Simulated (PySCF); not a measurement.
Gas-phase reaction: 3 SiI4 + 3 H2 ⇌ 6 I2 + c-Si3H6

Energies from PySCF, thermal terms from the rigid-rotor harmonic-oscillator model, ideal gas at 1 bar. † marks an energy on the PBE0/def2-TZVP geometry and frequencies. MP2 freezes the core. All species are closed-shell singlets. B3LYP is the form with VWN-RPA correlation. I: scalar-relativistic def2 core potential, no spin-orbit coupling. c-Si3H6: computed as isolated molecules; such fragments, hydroxides, amides, oligomers or adducts are transient or little studied in the gas. MP2 isn't extrapolated to the basis-set limit.

MP2/def2-TZVPP† gives ΔH°(298 K) = 1224 kJ.

What do r2SCAN/def2-TZVP†, ωB97X-V/def2-TZVP†, B3LYP/def2-TZVP† give?

r2SCAN/def2-TZVP†: 1033 kJ; ωB97X-V/def2-TZVP†: 1011 kJ; B3LYP/def2-TZVP†: 879 kJ. For scale, ΔH°(298 K) is 1224 kJ at this level, 1039 kJ at ωB97M-V/def2-TZVP†, and runs from 716 to 1224 kJ over the 17 levels computed.
